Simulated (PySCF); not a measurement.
A structure optimised at PBE-D3(BJ)/def2-TZVP, used in a PySCF frequency run:

```xyz
6

Si    -1.0843     0.0735     0.0000
Si     1.0843    -0.0735     0.0000
H     -1.8259    -0.3055     1.2398
H     -1.8259    -0.3055    -1.2398
H      1.8259     0.3055    -1.2398
H      1.8259     0.3055     1.2398
```
Charge 0, spin multiplicity 1.

Question: Write its SMILES, formula and point group.

Answer: [SiH2]=[SiH2], H4Si2, C2h

Question: What are its rotational constants (standard atomic weights)?

Answer: 74.166, 6.3045, 5.8942 GHz
